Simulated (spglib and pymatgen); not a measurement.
# NaPrF₄ structure problem

NaPrF4: triclinic, a = 6.0905 Å, b = 7.1300 Å, c = 7.1409 Å, α = 63.30°, β = 64.83°, γ = 64.81°.

Question: Compute d for (313) and (120) and their interplanar angle.

Answer: d(313) = 1.760 Å, d(120) = 3.050 Å, angle between normals 84.2°; both lie in the zone [-6 3 5].

Question: Compute d for (-2 3 2) and (-2 -1 3) and their interplanar angle.

Answer: d(-2 3 2) = 1.327 Å, d(-2 -1 3) = 1.365 Å, angle between normals 58.5°; both lie in the zone [11 2 8].

Question: Give the spacings of the planes (0 3 -1) and (3 -1 0) and the angle between them.

Answer: d(0 3 -1) = 1.763 Å, d(3 -1 0) = 1.572 Å, angle between normals 113.5°; both lie in the zone [-1 -3 -9].

Structure: Materials Project mp-1220948, relaxed with DFT. Analysis: spglib and pymatgen, 0.01 Å.
